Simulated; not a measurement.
**A self-consistent single point of Be₃Cd (P1, 8 atoms in the cell) with the unnamed code**

Method: LDA (PW92), default PAW files made with PBE (plane waves; the unnamed code).

This input was run:

Input for the unnamed code:
```yaml
crystal:
  lattice:
    - [5.219794, 0.000000, 0.000000]
    - [-2.609897, 4.520474, 0.000000]
    - [0.000000, 0.000000, 4.186679]
  atoms:
    - { symbol: Be, position: [0.840938, 0.687087, 0.261173] }
    - { symbol: Be, position: [0.160397, 0.830014, 0.757488] }
    - { symbol: Be, position: [0.319481, 0.162379, 0.251714] }
    - { symbol: Be, position: [0.166996, 0.320854, 0.748044] }
    - { symbol: Be, position: [0.841784, 0.154209, 0.240845] }
    - { symbol: Be, position: [0.680002, 0.851646, 0.740063] }
    - { symbol: Cd, position: [0.331290, 0.658242, 0.245683] }
    - { symbol: Cd, position: [0.659111, 0.335570, 0.754989] }
kpoints:
  mp_grid:
    grid: [6, 6, 7]
    shift: [0.5, 0.5, 0.5]
hamiltonian:
  xc: lda
  pseudopotentials:
    kind: paw
scf:
  occupations:
    method: cold
    width: 0.1
output:
  forces: true
  eigenvalues: true
  stress: true
```

Output, abridged:

```
WARN basis.ecutwfc = 420 eV, the default
WARN dft: RAYON_NUM_THREADS=1 ignored (pool sized by the plan → 1); use --threads N
Pseudopotentials: kind: paw
Pseudopotential: Be, paw, valence charge 2
Pseudopotential: Cd, paw, valence charge 20
Crystal: 8 atoms, lattice volume = 98.789 Å³
Basis set: ecut = 420 eV, 1915 PW (Γ)
Bands: 34, of which v1, the nominal top of the filled ones, is band 26 counted from 1 (25 counted from 0)
Symmetry: 1 space group operations
Space group: P1 (ITA 1), of the structure as read, at distance tolerance 4.6e-5 Å
k-points: 126 of 252 (time reversal used)
PAW frozen core: Be, regenerated for the run's functional, and the local potential with it
PAW frozen core: Cd, regenerated for the run's functional, and the local potential with it
Initial density: superposition of atomic densities (neutral atoms: chi_scale 0, normalization atom), corrected by the library's trained network
Initial wavefunctions: pseudopotential atomic-orbital guess
Eigensolver: davidson
Functional: x = slater, c = lda
SCF iter   1: F=—  HF=-16761.933029 eV  |F-HF|=—  |Δ(HF+E_count)|=         —  Δρ=7.91e-3  dr2=4.34e-2  ethr=1.77e-3  ⟨swp⟩=8.8  Hψ=20978  notcnv=0  defer=4
all-band conjugate gradients solve this SCF's bands
preconditioner: auto → Kerker (q_TF=auto, 2.452 Å⁻¹)
SCF iter   2: F=—  HF=-16761.920941 eV  |F-HF|=—  |Δ(HF+E_count)|=   1.21e-2  S|Δr|=    0.00e0  Δρ=2.73e-3  dr2=5.44e-3  ethr=8.35e-5  ⟨swp⟩=2.0  Hψ=6560  notcnv=0  defer=5
SCF iter   3: F=—  HF=-16761.919731 eV  |F-HF|=—  |Δ(HF+E_count)|=   1.21e-3  S|Δr|=    0.00e0  Δρ=1.10e-3  dr2=1.20e-3  ethr=1.05e-5  ⟨swp⟩=2.0  Hψ=5637  notcnv=0  defer=5
SCF iter   4: F=—  HF=-16761.919406 eV  |F-HF|=—  |Δ(HF+E_count)|=   3.25e-4  S|Δr|=    0.00e0  Δρ=1.42e-4  dr2=2.88e-5  ethr=2.30e-6  ⟨swp⟩=2.0  Hψ=4983  notcnv=0  defer=5
SCF iter   5: F=—  HF=-16761.919404 eV  |F-HF|=—  |Δ(HF+E_count)|=   2.01e-6  S|Δr|=    0.00e0  Δρ=2.62e-5  dr2=4.64e-7  ethr=5.54e-8  ⟨swp⟩=2.1  Hψ=5692  notcnv=0  defer=5
SCF iter   6: F=-16761.919404 eV  HF=-16761.919404 eV  |F-HF|=1.87e-8  |Δ(HF+E_count)|=   1.34e-8  S|Δr|=    0.00e0  Δρ=5.70e-6  dr2=3.07e-8  ethr=1.92e-10  ⟨swp⟩=8.0  Hψ=18417  notcnv=0
SCF 1 converged in 6 iterations: F = -16761.919404 eV  dr2 = 3.07e-8
SCF converged after 6 iterations
Stability not checked (fill_not_monotonic)
Free energy (F): -16761.919404 eV
Harris-Foulkes:  -16761.919404 eV  (|F-HF|=1.87e-8)
Internal energy: -16761.918190 eV  (E = F + TS)
E sigma→0 (E₀):  -16761.918999 eV
Entropy (-TS):   -0.001214 eV (-0.152 meV/atom)
Fermi energy:    10.550740 eV
Step filling:    the computed levels leave a gap of 0.0015 eV = 0.0 smearing widths
--- Per-component energies (eV) ---
  E_band       = -909.152979
  E_kinetic    = 1119.067597
  E_local      = -7788.924584  (includes V_loc(G=0)·N_el)
  E_nonlocal   = 100.242264
  E_hartree    = 3651.542904
  E_xc         = -465.612261
  E_vxc        = -564.209380  (∫ρ·V_xc dr)
  E_paw        = -8216.703135  (= ΣΔE_a)
  E_vpaw       = -1078.422915  (= ΣTr[D̂ρ^β])
  E_aug_tail   = 0.000019  (compensation charges beyond the density's cutoff)
  E_ewald      = -5163.245855
  E_core_change = 1.714860  (= ΣΔE_core)
  E_smearing   = -0.001214  (= −TS)
  E_closure    = -0.000000  (closes the sum)
  Σ components = -16761.919404   (vs F -16761.919404, Δ=0.00e0)
--- Forces (eV/Å), atoms counted from 1 ---
  atom   1  Be     0.08844374     0.43413692    -0.03022469
  atom   2  Be    -0.43715705     0.36918405    -0.08411809
  atom   3  Be    -0.36117676    -0.38728023     0.03262538
  atom   4  Be    -0.27144235    -0.49726967    -0.02399376
  atom   5  Be     0.33491985    -0.19180610     0.06867647
  atom   6  Be     0.49282373     0.04972992     0.02675515
  atom   7  Cd    -0.11306074     0.20860891     0.06818411
  atom   8  Cd     0.26664868     0.01470355    -0.05790448
  max |Σ_I F_I| component: 7.35e-6 eV/Å
--- Stress (GPa, compression-positive) ---
      -10.064338      -0.355842       0.482468
       -0.355842     -10.298682      -0.273723
        0.482468      -0.273723     -16.449261
  P = ⅓ Tr σ = -12.2708 GPa (-122.708 kbar)
  The stress holds the Pulay correction. Without it, at fixed plane waves, as pw.x and ABINIT print it: P = -12.2936 GPa
--- Band table (eV; the first three rows and the last of 126) ---
  k-point 0: bands = ["-93.0163", "-92.9900", "-54.1451", "-54.1314", "-54.1276", "-54.1134", "-54.1061", "-54.1023", "0.3053", "0.3988", "0.5852", "0.6143", "0.6989", "0.7193", "0.7526", "0.7827", "0.8256", "0.9396", "1.0071", "5.3928", "5.5308", [...]
  k-point 1: bands = ["-93.0163", "-92.9900", "-54.1452", "-54.1314", "-54.1276", "-54.1135", "-54.1061", "-54.1023", "0.4779", "0.4895", "0.5440", "0.6288", "0.6561", "0.6724", "0.8054", "0.8184", "0.8987", "0.9978", "1.0351", "5.0234", "5.7582", [...]
  k-point 2: bands = ["-93.0163", "-92.9900", "-54.1453", "-54.1314", "-54.1276", "-54.1136", "-54.1061", "-54.1023", "0.4667", "0.4999", "0.5463", "0.5772", "0.6423", "0.7713", "0.8950", "0.9023", "1.0073", "1.0197", "1.4393", "3.6327", "6.2316", [...]
  k-point 125: bands = ["-93.0163", "-92.9900", "-54.1451", "-54.1314", "-54.1276", "-54.1134", "-54.1061", "-54.1023", "0.3908", "0.5134", "0.5924", "0.6077", "0.6708", "0.6755", "0.8328", "0.8542", "0.9045", "1.0187", "1.2956", "2.9928", "4.7424", [...]
```

The run converged in 6 iterations.

The starting cell was generated: these elements placed on a structure prototype, without a prior relaxation; it need not be a known phase or ordering of this composition. Its atoms were displaced at random. With a pressure of about -12 GPa the cell is away from its equilibrium volume at this level. The unnamed code's pressure includes its estimate of the finite-basis (Pulay) stress.
